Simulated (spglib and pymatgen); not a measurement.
This cell was written in a non-standard basis with a shifted origin.

```yaml
crystal:
  lattice:
    - [-5.43710, 0.00000, 0.00000]
    - [0.00000, 0.00000, -9.11402]
    - [-2.71855, -4.55382, 0.00000]
  atoms:
    - { symbol: Co, position: [0.30351, 0.81816, 0.42096] }
    - { symbol: Co, position: [0.30351, 0.31816, 0.42096] }
    - { symbol: Co, position: [0.80351, 0.81816, 0.42096] }
    - { symbol: Cu, position: [0.80351, 0.31816, 0.42096] }
    - { symbol: Zr, position: [0.30351, 0.73606, 0.92096] }
    - { symbol: Zr, position: [0.97427, 0.57615, 0.58720] }
    - { symbol: Zr, position: [0.63275, 0.57615, 0.25472] }
    - { symbol: Zr, position: [0.80351, 0.90026, 0.92096] }
    - { symbol: Zr, position: [0.46651, 0.06017, 0.58720] }
    - { symbol: Zr, position: [0.30351, 0.40149, 0.92096] }
    - { symbol: Zr, position: [0.14051, 0.06017, 0.25472] }
    - { symbol: Zr, position: [0.80351, 0.23483, 0.92096] }
```

Question: What is the symmetry of this crystal? Give space group, standard cell and sites.

Answer: Orthorhombic, point group 222, Pearson symbol oS24; the primitive cell holds 12 atoms. Sites, in one of the equivalent choices of origin:

Space group C222 (No. 21); a = 5.4371 Å, b = 9.1076 Å, c = 9.1140 Å, α = β = γ = 90.00°

```csv
atom,site,symmetry,x,y,z
Zr,4k,..2,0.2500,0.2500,0.9167
Zr,4k,..2,0.2500,0.2500,0.5821
Zr,8l,1,0.2461,0.0831,0.2580
Co,2d,222,0.5000,0.5000,0.5000
Co,2a,222,0.0000,0.0000,0.0000
Co,2c,222,0.0000,0.5000,0.5000
Cu,2b,222,0.0000,0.5000,0.0000
```

The structure is the DFT-relaxed one (GGA, GGA+U or r2SCAN) of Materials Project entry mp-1215345. Analysis: spglib and pymatgen, 0.01 Å.
